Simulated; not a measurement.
DFT, PBE, plane waves, the program's default PAW files: W(110) slab of 4 layers, 1x1, N adatom, atoms displaced (W4N), unrelaxed, 5 atoms. Basis and mesh were picked for this test and aren't claimed converged.

```yaml
cell: 3.17, 2.74, 28.31 Å; 90, 90, 54.7°
distance_to_the_nearest_atom: 2.04 to 2.66 Å
task: single point
k mesh: 10×10×1
hamiltonian.xc: pbe
kind_of_files: paw
scf.occupations.method: fermi_dirac
scf.occupations.width: 0.05 eV
scf.initial_density.chi_scale: 0.1
output.forces: true
binding of workers (--pin): off
k-point pools (--kpoint-pools): 1
memory maximum (--max-ram): 8GiB
accuracy: medium (default)
basis.precision: auto (default)
basis.xc_grid: 2 (default)
scf.eigensolver.kind: auto (default)
scf.convergence.dr2_threshold: 1e-07 (default)
scf.lower_state_search: light (default)
k-points after symmetry: 52
bands_at_the_start: 37
electrons: 61
plane waves at Γ: 3985
cutoff (eV): 420
FFT grid: 24×20×192
symmetry_operations: 1
```

Settings of this run: scf.mixing.algorithm = auto, scf.mixing.preconditioner = auto, scf.mixing.ndim = 16, scf.algorithm = auto; 4 threads.

```
iteration  dr2 (eV)     Hψ
---------  --------  -----
1            3.43e3  14016
2            7.06e4  59746
3            1.00e3  38044
4            5.60e2   7639
5            6.97e1   8859
6            3.40e1   5964
7            2.72e3  26102
8            1.04e3   5774
9            4.69e1  10769
10           5.88e2   5919
11           1.10e0   7818
12          2.84e-1   3165
13          1.89e-2   3384
14          7.40e-3   3080
15          1.90e-3   2047
16          8.06e-4   2239
17          1.12e-3   2164
18          1.68e-3   2764
19          1.54e-3   1928
20          1.48e-3   1937
21          1.47e-3   1987
22          1.40e-3   1948
23          1.42e-3   1976
24          1.50e-3   1960
25          1.67e-3   1993
26          1.70e-3   2021
27          7.97e-4   1950
28          1.02e-4   2119
29          2.69e-6   2735
30          4.37e-7   2845
31          2.17e-8  16549
```

It converged after 31 SCF iterations.

Which change of one setting makes this cycle converge in far fewer steps?

Several could match; the one computed here: scf.mixing.ndim = 4 (16 SCF iterations), all else kept. The other changes of this size gave: scf.mixing.ndim = not set (21); scf.mixing.algorithm = anderson (29). In that run the program took: scf.mixing.algorithm MSR1, scf.mixing.preconditioner LDOS, scf.eigensolver.kind band_cg, --slots 4. The change moves the result by: energy under 0.001 meV/atom, forces (largest component) 0.30 meV/Å. Counts are of single runs.

Keys are those of the program.
